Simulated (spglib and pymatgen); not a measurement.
## Dy₅BiPt₂ in I4/mcm

Space group I4/mcm (No. 140); a = 7.801 Å, b = 7.801 Å, c = 13.638 Å, α = 90.00°, β = 90.00°, γ = 90.00°

```tsv
atom	site	symmetry	x	y	z
Dy	4c	4/m..	0.0000	0.0000	0.0000
Dy	16l	..m	0.3447	0.1553	0.1356
Bi	4a	422	0.0000	0.0000	0.2500
Pt	8h	m.2m	0.1397	0.3603	0.0000
```

Task: Decompose the zone-centre vibrations into irreducible representations and say which are IR or Raman active.

Result: Point group 4/mmm, 16 atoms in the primitive cell, 48 modes. Γ = 3A1g + 3A2g + 2B1g + 3B2g + 5Eg + 2A1u + 5A2u + 3B1u + B2u + 8Eu. Acoustic: A2u + Eu. IR active: 4A2u + 7Eu. Raman active: 3A1g + 2B1g + 3B2g + 5Eg. Silent: 3A2g + 2A1u + 3B1u + B2u. (Labels as in phonopy's character tables, standard setting.)

Task: Which tensor components does the point group allow?

Result: 
```
Item                                                                                   Result
------------------------  -------------------------------------------------------------------
Point group                                                                             4/mmm
Centre of inversion                                                                       yes
Chiral (Sohncke) group                                                                     no
Spontaneous polarisation                                                            forbidden
Dielectric tensor                                       2 independent; non-zero ε11, ε22, ε33
Piezoelectric tensor                                                                 all zero
Elastic tensor            6 independent; non-zero C11, C12, C13, C22, C23, C33, C44, C55, C66
```

(Cartesian frame: a along x, b in the xy plane; Voigt indices.)

Structure: Materials Project mp-1212863, relaxed with DFT. Analysis: spglib and pymatgen, 0.01 Å.
